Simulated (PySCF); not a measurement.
Parents of the type formyl-X, proton added and the species left after one step. All species are isolated molecules in the gas phase. One relaxed conformer stands for each flexible species; it need not be the lowest. The site is fixed along the series; a substituent can offer a better one. Strings in code marks are SMILES.

These are PBE-D3(BJ)/def2-TZVP // TPSSh-D3(BJ)/def2-TZVP (PySCF) values and carry that method's errors. All candidates: charge +1, multiplicity 1. Excitations are Tamm–Dancoff values on a coarser integration grid. The basis has no diffuse functions, so Rydberg states are missing or too high.

```yaml
S1 excitation (TDA): 3.77 eV
HOMO–LUMO gap: 2.20 eV
T1 excitation (TDA): 1.64 eV
```

Q: Name which member has these values.
(A) `[H]/[O+]=C\C(C)=O` (O–C–C–O torsion 0°)
(B) `[H]/[O+]=C\[SiH3]`
(C) `[H]/[O+]=C\S` (O–C–S–H torsion 0°)
(D) `[H]/[O+]=C/[S@@](C)=O` (O–S–C–O torsion 165°)

A: D, `[H]/[O+]=C/[S@@](C)=O` (O–S–C–O torsion 165°). The others give `[H]/[O+]=C\C(C)=O` (O–C–C–O torsion 0°): 2.37 eV, 2.17 eV, 1.89 eV; `[H]/[O+]=C\S` (O–C–S–H torsion 0°): 6.21 eV, 4.49 eV, 3.85 eV; `[H]/[O+]=C\[SiH3]`: 4.21 eV, 3.99 eV, 3.47 eV
